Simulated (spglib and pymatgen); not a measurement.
Space group P6₃/mmc (No. 194); a = b = 5.7203 Å, c = 4.7061 Å, α = β = 90.00°, γ = 120.00°

```tsv
atom	site	symmetry	x	y	z
Ag	6h	mm2	0.1679	0.3357	0.2500
Pd	2d	-6m2	0.6667	0.3333	0.2500
```

**Question.** Which reflections appear in the electron diffraction pattern down [010]?

**Answer.** one of each Friedel pair, out to 0.94 1/Å (kinematic intensities, thin crystal, no double diffraction; above 0.5 % of the strongest):

```
hkl     g (1/Å)  d (Å)  I (%)
------  -------  -----  -----
200       0.404  2.477     27
002       0.425  2.353    100
201       0.456  2.192     68
2 0 -1    0.456  2.192     68
202       0.586  1.706     15
2 0 -2    0.586  1.706     15
203       0.755  1.325     27
2 0 -3    0.755  1.325     27
400       0.807  1.238    7.8
401       0.835  1.198     22
4 0 -1    0.835  1.198     22
004       0.850  1.177     28
402       0.912  1.096    5.8
4 0 -2    0.912  1.096    5.8
204       0.941  1.063    5.4
2 0 -4    0.941  1.063    5.4
```

Structure: Materials Project mp-1183206, relaxed with DFT. (spglib and pymatgen; tolerance 0.01 Å.)
